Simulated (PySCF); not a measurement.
Gas-phase reaction: AlOCl + AlCl → Al2O + 2 Cl

Computed with PySCF and rigid-rotor harmonic-oscillator thermochemistry at 1 bar. 'Table' is the NASA 1993 thermochemical table (part measured, part estimated). After a fit of one offset per element over all species, the range-separated, M06-2X, PBE0/def2-QZVP and CCSD(T)/def2-TZVPP enthalpies, where run, lie to one side of the table for AlOCl (+112 kJ/mol), AlCl (-22 kJ/mol), Al2O (-34 kJ/mol): a fault of the table's entry, another state or a shared error of the levels is possible; this was not checked at source. S°(298 K) at PBE0/def2-TZVP differs from the NASA 1993 table for AlOCl (+8 J/mol/K), Al2O (+6 J/mol/K); whether the harmonic model or the table's entry is off was not settled. † marks an energy on the PBE0/def2-TZVP geometry and frequencies; other levels use their own. CCSD(T) freezes the core. 6-31G* has spherical d functions here. Open shells (unrestricted): Cl (multiplicity 2, electronic degeneracy 6); the rest are closed-shell singlets. Spin-orbit splitting is ignored; it lowers the true energy and changes the entropy of Cl. B3LYP is the form with VWN-RPA correlation. For this reaction the table lies outside the span of B3LYP, CCSD(T), M06-2X, MP2, PBE0, r2SCAN, ωB97M-V, ωB97X-V in their largest bases here; which side is off was not settled. CCSD(T) isn't extrapolated to the basis-set limit; its ΔH°(298 K) is 318.6 kJ in def2-SVP and 364.0 kJ in def2-TZVPP. The harmonic model lacks anharmonicity and excited electronic states, which grow with temperature; levels with a mode under 35 cm⁻¹ are left out. Soft modes under 120 cm⁻¹ make the harmonic entropy rough for Al2O. The table's entry may be an old estimate for AlOCl, AlCl, Al2O (not checked at source). Warning, large T1 diagnostic: AlOCl (CCSD(T)/def2-TZVPP†).

ΔH° and ΔS° at 298 K: table 497 kJ, 106 J/K; B3LYP/def2-TZVP† 363 kJ, 110 J/K; BLYP/def2-TZVP† 381 kJ, 110 J/K; CCSD(T)/def2-TZVPP† 364 kJ, 110 J/K; HF/6-31G* 166 kJ, 110 J/K; PBE/def2-TZVP† 417 kJ, 110 J/K.

### Question
With the heat capacities included, give log10 K at 500, 600, 1000, 1600, 1800 K for each.

### Answer
```
T (K)  table  B3LYP/def2-TZVP†  BLYP/def2-TZVP†  CCSD(T)/def2-TZVPP†  HF/6-31G*  PBE/def2-TZVP†
-----  -----  ----------------  ---------------  -------------------  ---------  --------------
500    -46.3             -32.2            -34.0                -32.3      -11.5           -37.8
600    -37.6             -25.8            -27.4                -25.9       -8.6           -30.5
1000   -20.2             -13.1            -14.0                -13.1       -2.7           -15.9
1600   -10.3              -5.9             -6.4                 -5.9        0.6            -7.6
1800    -8.5              -4.5             -5.0                 -4.5        1.2            -6.1
```
Ten kJ in ΔG° is worth 1.04 decades in K at 500 K and 0.29 at 1800 K. Holding ΔH° and ΔS° at their 298 K values would give -8.9 (table), -4.8 (B3LYP/def2-TZVP†), -5.3 (BLYP/def2-TZVP†) at 1800 K.
